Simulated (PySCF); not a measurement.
Gas-phase reaction: SnH2Cl2 + HCl ⇌ SnHCl3 + H2

Computed with PySCF and rigid-rotor harmonic-oscillator thermochemistry at 1 bar. † marks an energy on the PBE0/def2-TZVP geometry and frequencies. MP2 freezes the core. All species are closed-shell singlets. Sn: scalar-relativistic def2 core potential, no spin-orbit coupling. SnH2Cl2, SnHCl3: computed as isolated molecules; such fragments, hydroxides, amides, oligomers or adducts are transient or little studied in the gas. MP2 isn't extrapolated to the basis-set limit; its ΔH°(298 K) is -66.9 kJ in def2-SVP and -71.5 kJ in def2-TZVPP. The harmonic model lacks anharmonicity and excited electronic states, which grow with temperature; levels with a mode under 35 cm⁻¹ are left out. Soft modes under 120 cm⁻¹ make the harmonic entropy rough for SnH2Cl2, SnHCl3.

| level | ΔE electronic, kJ | ΔH°(298 K), kJ | ΔS°(298 K), J/K | ΔG°(800 K), kJ |
|---|---|---|---|---|
| MP2/def2-SVP† | -64 | -67 | -25 | -50 |
| MP2/def2-TZVPP† | -69 | -72 | -25 | -54 |
| r2SCAN/def2-TZVP† | -72 | -74 | -25 | -57 |
| LDA/def2-TZVP† | -58 | -61 | -25 | -44 |
| ωB97X-V/def2-TZVP† | -65 | -68 | -25 | -51 |
ΔH° is lowest at r2SCAN/def2-TZVP† and highest at LDA/def2-TZVP†. No reference value is set beside these.
